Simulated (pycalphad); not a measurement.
CALPHAD calculation (pycalphad, COST 507 light-alloy database (1999)), 1 atm. The data set is of 1999 and partly superseded. Kinetics are ignored, which matters at the lower temperatures.

Q: How does the equilibrium phase assembly of Al-0.7761Li-0.3593Mg (wt.%) change on cooling from 827 °C to 87 °C?

A: 
```csv
T (°C),phases above,phases below
658.9,liquid,fcc + liquid
654.4,fcc + liquid,fcc
235.0,fcc,ALLI + fcc
```
Changes were sought between steps of 20 K, so a narrower field can be missed.

Database names, with the compositions (at.%) that they take in these runs: ALLI: Al 52 Li 47.
